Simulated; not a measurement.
Reaction (SMILES): ClC[C](Cl)Cl → Cl[CH]C(Cl)Cl
Each molecule is optimised on its own at B3LYP-D3(BJ)/def2-TZVP, one conformer each, not searched for the lowest.

Property: isomerisation energy (electronic energy difference), in eV. Correlated levels leave the core frozen unless marked. Open shells are spin-unrestricted. Spin-orbit coupling is left out. Non-relativistic. CBS(X,Y): correlation extrapolated as X^-3; Hartree-Fock from the larger set. The bracket is a focal-point correction in the basis named.

| level | program | isomerisation energy (eV) |
|---|---|---|
| B3LYP-D4/def2-TZVPD | unnamed code + dftd4 | 0.21 |
| PBE0-D3(BJ)/def2-TZVPD | unnamed code + dftd3 | 0.22 |

### Question
What does RI-MP2/CBS(cc-pV(T+d)Z,cc-pV(Q+d)Z)+[CCSD(T)-MP2]/cc-pV(T+d)Z give?

### Answer
0.18 eV, so PBE0-D3(BJ)/def2-TZVPD differs from it by 0.04 eV.
